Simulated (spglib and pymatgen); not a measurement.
**Ho₄Ni₁₃C₄ in Cmmm**

Space group Cmmm (No. 65); a = 11.6142 Å, b = 11.8732 Å, c = 3.8185 Å, α = β = γ = 90.00°

```tsv
atom	site	symmetry	x	y	z
Ho	4h	2mm	0.1523	0.5000	0.5000
Ho	4j	m2m	0.5000	0.3128	0.5000
Ni	2a	mmm	0.0000	0.0000	0.0000
Ni	8p	..m	0.1075	0.3227	0.0000
Ni	4f	..2/m	0.2500	0.2500	0.5000
Ni	8p	..m	0.1825	0.1078	0.0000
Ni	4h	2mm	0.3767	0.5000	0.5000
C	4i	m2m	0.0000	0.4428	0.0000
C	4e	..2/m	0.2500	0.2500	0.0000
```

Problem. Decompose the zone-centre vibrations into irreducible representations and say which are IR or Raman active.

Solution. Point group mmm, 21 atoms in the primitive cell, 63 modes. Γ = 8Ag + 8B1g + 4B2g + 4B3g + 4Au + 9B1u + 13B2u + 13B3u. Acoustic: B1u + B2u + B3u. IR active: 8B1u + 12B2u + 12B3u. Raman active: 8Ag + 8B1g + 4B2g + 4B3g. Silent: 4Au. (Labels as in phonopy's character tables, standard setting.)

Coordinates from mp-863728 of the Materials Project (computed, not measured). Analysis: spglib and pymatgen, 0.01 Å.
